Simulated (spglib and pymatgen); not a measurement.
**Tl3FeCl5: one structure**

```cif
data_Cl20Fe4Tl12
_chemical_formula_sum 'Tl12 Fe4 Cl20'
_space_group_name_H-M_alt 'I4/mcm'
_space_group_IT_number 140
_space_group_name_Hall '-I 4 2c'
_cell_length_a 8.40335
_cell_length_b 8.40335
_cell_length_c 14.47417
_cell_angle_alpha 90.000
_cell_angle_beta 90.000
_cell_angle_gamma 90.000
loop_
_atom_site_label
_atom_site_type_symbol
_atom_site_symmetry_multiplicity
_atom_site_Wyckoff_symbol
_atom_site_fract_x
_atom_site_fract_y
_atom_site_fract_z
_atom_site_occupancy
Tl1 Tl 4 a 0.00000 0.00000 0.25000 1
Tl2 Tl 8 h 0.15895 0.34105 0.00000 1
Fe1 Fe 4 b 0.00000 0.50000 0.25000 1
Cl1 Cl 4 c 0.00000 0.00000 0.00000 1
Cl2 Cl 16 l 0.34570 0.15430 0.15566 1
```

### Question
Treat the ions as point charges Tl +1, Fe +2, Cl -1: what are the Madelung potentials and the lattice sum per formula unit?

### Answer
Ewald energy -50.62 eV per Tl3FeCl5 (-4884 kJ/mol). Potentials: Tl (4a) -7.77 V, Tl (8h) -8.00 V, Fe (4b) -16.67 V, Cl (4c) 6.39 V, Cl (16l) 9.43 V (zero of potential: the cell average). This is the point-charge term alone, without repulsion, polarisation or covalency.

Coordinates from mp-27334 of the Materials Project (computed, not measured). (spglib and pymatgen; tolerance 0.01 Å.)
